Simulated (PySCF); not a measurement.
Gas-phase reaction: GeH4 + Cl → GeH3 + HCl

Energies from PySCF (xtb for GFN2), thermal terms from the rigid-rotor harmonic-oscillator model, ideal gas at 1 bar. † marks an energy on the PBE0/def2-TZVP geometry and frequencies; other levels use their own. MP2 freezes the core. 6-31G* has spherical d functions here. Open shells (unrestricted): Cl (multiplicity 2, electronic degeneracy 6), GeH3 (multiplicity 2); the rest are closed-shell singlets. GFN2 has no spin-polarisation term. Spin-orbit splitting is ignored; it lowers the true energy and changes the entropy of Cl. B3LYP is the form with VWN-RPA correlation. Ge: all electrons, no relativistic terms. GeH3: computed as isolated molecules; such fragments, hydroxides, amides, oligomers or adducts are transient or little studied in the gas. MP2 isn't extrapolated to the basis-set limit; its ΔH°(298 K) is -62.6 kJ in def2-SVP and -80.0 kJ in def2-TZVPP. The harmonic model lacks anharmonicity and excited electronic states, which grow with temperature; levels with a mode under 35 cm⁻¹ are left out.

ΔH° and ΔS° at 298 K: B3LYP/6-31G* -55 kJ, 31 J/K; B3LYP/def2-TZVP† -70 kJ, 31 J/K; GFN2-xTB -46 kJ, 31 J/K; HF/6-31G* -15 kJ, 31 J/K; HF/def2-TZVP† -34 kJ, 31 J/K; MP2/def2-SVP† -63 kJ, 31 J/K.

Q: With the heat capacities included, give log10 K (1 bar) at 600, 1200, 1800, 2000, 2500 K from B3LYP/6-31G*, B3LYP/def2-TZVP†, GFN2-xTB, HF/6-31G*, HF/def2-TZVP†, MP2/def2-SVP†.

A: 
```csv
T (K),B3LYP/6-31G*,B3LYP/def2-TZVP†,GFN2-xTB,HF/6-31G*,HF/def2-TZVP†,MP2/def2-SVP†
600,6.4,7.7,5.6,3.0,4.6,7.1
1200,4.0,4.6,3.6,2.3,3.1,4.3
1800,3.1,3.5,2.9,2.0,2.5,3.3
2000,2.9,3.3,2.8,1.9,2.4,3.1
2500,2.6,2.9,2.5,1.8,2.1,2.7
```
